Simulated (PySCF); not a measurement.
Gas-phase reaction: 2 InBr + 4 InCl3 → Br2 + 6 InCl2

Computed with PySCF (xtb for GFN2) and rigid-rotor harmonic-oscillator thermochemistry at 1 bar. † marks an energy on the PBE0/def2-TZVP geometry and frequencies; other levels use their own. Open shells (unrestricted): InCl2 (multiplicity 2); the rest are closed-shell singlets. GFN2 has no spin-polarisation term. In: scalar-relativistic def2 core potential, no spin-orbit coupling. Br: all electrons, no relativistic terms. InCl2: computed as isolated molecules; such fragments, hydroxides, amides, oligomers or adducts are transient or little studied in the gas. The harmonic model lacks anharmonicity and excited electronic states, which grow with temperature; levels with a mode under 35 cm⁻¹ are left out. Soft modes under 120 cm⁻¹ make the harmonic entropy rough for InCl3, InCl2.

ΔH° and ΔS° at 298 K: GFN2-xTB 584 kJ, 258 J/K; M06-2X/def2-TZVP† 733 kJ, 246 J/K; PBE/def2-TZVP† 685 kJ, 246 J/K.

Task: With the heat capacities included, give log10 K (1 bar) at 1000, 1200, 1600, 1800, 2000 K from GFN2-xTB, M06-2X/def2-TZVP†, PBE/def2-TZVP†.

Result: 
```
T (K)  GFN2-xTB  M06-2X/def2-TZVP†  PBE/def2-TZVP†
-----  --------  -----------------  --------------
1000      -17.5              -25.9           -23.4
1200      -12.5              -19.6           -17.6
1600       -6.4              -11.9           -10.4
1800       -4.4               -9.3            -8.0
2000       -2.8               -7.3            -6.1
```
